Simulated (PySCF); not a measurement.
Gas-phase reaction: 6 HOBr → 3 Br₂ + 2 HO₂ + 2 H₂O

Computed with PySCF and rigid-rotor harmonic-oscillator thermochemistry at 1 bar. † marks an energy on the PBE0/def2-TZVP geometry and frequencies; other levels use their own. CCSD(T) freezes the core. Open shells (unrestricted): HO₂ (multiplicity 2); the rest are closed-shell singlets. Br: all electrons, no relativistic terms. CCSD(T) isn't extrapolated to the basis-set limit.

PBE0/def2-TZVP gives ΔH°(298 K) = -37 kJ.

**Question.** What do CCSD(T)/def2-TZVPP†, BLYP/def2-TZVP†, HF/def2-TZVP† give?

**Answer.** CCSD(T)/def2-TZVPP†: 19 kJ; BLYP/def2-TZVP†: -4 kJ; HF/def2-TZVP†: -187 kJ. For scale, ΔH°(298 K) is -37 kJ at this level, -1 kJ at ωB97M-V/def2-TZVP†, and runs from -222 to 225 kJ over the 20 levels computed († marks an energy on the PBE0/def2-TZVP geometry).
